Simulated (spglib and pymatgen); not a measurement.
```cif
data_Os4V12
_chemical_formula_sum 'V12 Os4'
_space_group_name_H-M_alt 'Fm-3m'
_space_group_IT_number 225
_space_group_name_Hall '-F 4 2 3'
_cell_length_a 5.97123
_cell_length_b 5.97123
_cell_length_c 5.97123
_cell_angle_alpha 90.000
_cell_angle_beta 90.000
_cell_angle_gamma 90.000
loop_
_atom_site_label
_atom_site_type_symbol
_atom_site_symmetry_multiplicity
_atom_site_Wyckoff_symbol
_atom_site_fract_x
_atom_site_fract_y
_atom_site_fract_z
_atom_site_occupancy
V1 V 8 c 0.25000 0.25000 0.25000 1
V2 V 4 b 0.50000 0.50000 0.50000 1
Os1 Os 4 a 0.00000 0.00000 0.00000 1
```

### Question
Decompose the zone-centre vibrations into irreducible representations and say which are IR or Raman active.

### Answer
Point group m-3m, 4 atoms in the primitive cell, 12 modes. Γ = T2g + 3T1u. Acoustic: T1u. IR active: 2T1u. Raman active: T2g. Silent: none. (Labels as in phonopy's character tables, standard setting.)

The structure is the DFT-relaxed one (GGA, GGA+U or r2SCAN) of Materials Project entry mp-866121. Worked out with spglib and pymatgen to 0.01 Å.
